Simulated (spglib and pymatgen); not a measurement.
Space group C2/m (No. 12); a = 9.412 Å, b = 5.778 Å, c = 4.751 Å, α = 90.00°, β = 92.29°, γ = 90.00°

```
atom  site  symmetry       x       y       z
----  ----  --------  ------  ------  ------
Cr      4i         m  0.2366  0.0000  0.5072
Re      4g         2  0.0000  0.2782  0.0000
O       4i         m  0.0914  0.0000  0.8166
O       4i         m  0.3837  0.0000  0.2134
O       8j         1  0.1453  0.2615  0.2976
```

### Question
Generate every atomic position in the conventional cell.

### Answer
24 atoms, in fractional coordinates:

```
atom       x       y       z
----  ------  ------  ------
Cr    0.2366  0.0000  0.5072
Cr    0.2634  0.5000  0.4928
Cr    0.7366  0.5000  0.5072
Cr    0.7634  0.0000  0.4928
Re    0.0000  0.2782  0.0000
Re    0.0000  0.7218  0.0000
Re    0.5000  0.2218  0.0000
Re    0.5000  0.7782  0.0000
O     0.0914  0.0000  0.8166
O     0.4086  0.5000  0.1834
O     0.5914  0.5000  0.8166
O     0.9086  0.0000  0.1834
O     0.1163  0.5000  0.7866
O     0.3837  0.0000  0.2134
O     0.6163  0.0000  0.7866
O     0.8837  0.5000  0.2134
O     0.1453  0.2615  0.2976
O     0.1453  0.7385  0.2976
O     0.3547  0.2385  0.7024
O     0.3547  0.7615  0.7024
O     0.6453  0.2385  0.2976
O     0.6453  0.7615  0.2976
O     0.8547  0.2615  0.7024
O     0.8547  0.7385  0.7024
```

The structure is the DFT-relaxed one (GGA, GGA+U or r2SCAN) of Materials Project entry mp-31628. Analysis: spglib and pymatgen, 0.01 Å.
